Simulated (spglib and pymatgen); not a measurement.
# K2ScTlBr6 in Fm-3m

Space group Fm-3m (No. 225); a = b = c = 11.6421 Å, α = β = γ = 90.00°

```tsv
atom	site	symmetry	x	y	z
K	8c	-43m	0.2500	0.2500	0.2500
Sc	4a	m-3m	0.0000	0.0000	0.0000
Tl	4b	m-3m	0.5000	0.5000	0.5000
Br	24e	4m.m	0.0000	0.0000	0.2284
```

Q: Expand the sites to the full conventional cell.

A: 40 atoms, in fractional coordinates:

```
atom       x       y       z
----  ------  ------  ------
K     0.2500  0.2500  0.2500
K     0.2500  0.2500  0.7500
K     0.2500  0.7500  0.2500
K     0.2500  0.7500  0.7500
K     0.7500  0.2500  0.2500
K     0.7500  0.2500  0.7500
K     0.7500  0.7500  0.2500
K     0.7500  0.7500  0.7500
Sc    0.0000  0.0000  0.0000
Sc    0.0000  0.5000  0.5000
Sc    0.5000  0.0000  0.5000
Sc    0.5000  0.5000  0.0000
Tl    0.0000  0.0000  0.5000
Tl    0.0000  0.5000  0.0000
Tl    0.5000  0.0000  0.0000
Tl    0.5000  0.5000  0.5000
Br    0.0000  0.0000  0.2284
Br    0.0000  0.0000  0.7716
Br    0.0000  0.2284  0.0000
Br    0.0000  0.2716  0.5000
Br    0.0000  0.5000  0.2716
Br    0.0000  0.5000  0.7284
Br    0.0000  0.7284  0.5000
Br    0.0000  0.7716  0.0000
Br    0.2284  0.0000  0.0000
Br    0.2284  0.5000  0.5000
Br    0.2716  0.0000  0.5000
Br    0.2716  0.5000  0.0000
Br    0.5000  0.0000  0.2716
Br    0.5000  0.0000  0.7284
Br    0.5000  0.2284  0.5000
Br    0.5000  0.2716  0.0000
Br    0.5000  0.5000  0.2284
Br    0.5000  0.5000  0.7716
Br    0.5000  0.7284  0.0000
Br    0.5000  0.7716  0.5000
Br    0.7284  0.0000  0.5000
Br    0.7284  0.5000  0.0000
Br    0.7716  0.0000  0.0000
Br    0.7716  0.5000  0.5000
```

Coordinates from mp-1111193 of the Materials Project (computed, not measured). (spglib and pymatgen; tolerance 0.01 Å.)
